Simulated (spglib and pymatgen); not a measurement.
This cell was written in a non-standard basis with a shifted origin.

```
CELL_PARAMETERS angstrom
      8.59110     0.00000    -5.73552
      8.59110     0.00000     0.00000
      0.00000    -8.59110     5.73552
ATOMIC_POSITIONS crystal
  As 0.38540 0.17353 0.95392
  As 0.36967 0.67353 0.43819
  As 0.25033 0.29287 0.31885
  As 0.73460 0.44367 0.30312
  As 0.23460 0.82433 0.80312
  As 0.75033 0.94367 0.81885
  As 0.88540 0.79287 0.45392
  As 0.86967 0.32433 0.93819
  Mn 0.31000 0.05860 0.62852
  Mn 0.81000 0.05860 0.12852
  Mn 0.31000 0.55860 0.12852
  Mn 0.81000 0.55860 0.62852
  O  0.62500 0.42860 0.94352
  O  0.44972 0.06020 0.51824
  O  0.99500 0.55860 0.81352
  O  0.62500 0.55860 0.44352
  O  0.20132 0.05700 0.76984
  O  0.17028 0.83964 0.23880
  O  0.49500 0.18860 0.31352
  O  0.12500 0.05860 0.44352
  O  0.41868 0.33964 0.98720
  O  0.67028 0.55700 0.73880
  O  0.94972 0.77756 0.01824
  O  0.91868 0.56020 0.48720
  O  0.49500 0.05860 0.81352
  O  0.70132 0.27756 0.26984
  O  0.12500 0.92860 0.94352
  O  0.99500 0.68860 0.31352
```

Question: Find the space group, the conventional cell and the occupied Wyckoff positions.

Answer: Tetragonal, point group 4/mmm, Pearson symbol tP28; the primitive cell holds 28 atoms. Sites, in one of the equivalent choices of origin:

Space group P4₂/mbc (No. 135); a = b = 8.591 Å, c = 5.736 Å, α = β = γ = 90.00°

```json
[
 {"atom": "Mn", "site": "4d", "symmetry": "2.22", "x": "0.0000", "y": "0.5000", "z": "0.2500"},
 {"atom": "As", "site": "8h", "symmetry": "m..", "x": "0.1903", "y": "0.1746", "z": "0.0000"},
 {"atom": "O", "site": "8h", "symmetry": "m..", "x": "0.3897", "y": "0.1413", "z": "0.0000"},
 {"atom": "O", "site": "8g", "symmetry": "..2", "x": "0.1850", "y": "0.3150", "z": "0.2500"}
]
```

Structure: Materials Project mp-752598, relaxed with DFT. Worked out with spglib and pymatgen to 0.01 Å.
